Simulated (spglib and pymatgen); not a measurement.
Space group P2₁/c (No. 14); a = 9.043 Å, b = 7.941 Å, c = 12.746 Å, α = γ = 90.00°, β = 90.17°

```tsv
atom	site	symmetry	x	y	z
Rb	4e	1	0.4894	0.4460	0.1657
Sr	4e	1	0.0012	0.9768	0.3225
Sr	4e	1	0.2476	0.9340	0.0059
Cl	4e	1	0.4658	0.3272	0.4184
Cl	4e	1	0.2113	0.1671	0.1838
Cl	4e	1	0.7749	0.1914	0.2160
Cl	4e	1	0.2111	0.5498	0.0024
Cl	4e	1	0.0379	0.3400	0.3994
```

**Question.** Decompose the zone-centre vibrations into irreducible representations and say which are IR or Raman active.

**Answer.** Point group 2/m, 32 atoms in the primitive cell, 96 modes. Γ = 24Ag + 24Bg + 24Au + 24Bu. Acoustic: Au + 2Bu. IR active: 23Au + 22Bu. Raman active: 24Ag + 24Bg. Silent: none. (Labels as in phonopy's character tables, standard setting.)

Structure: Materials Project mp-1209161, relaxed with DFT. Worked out with spglib and pymatgen to 0.01 Å.
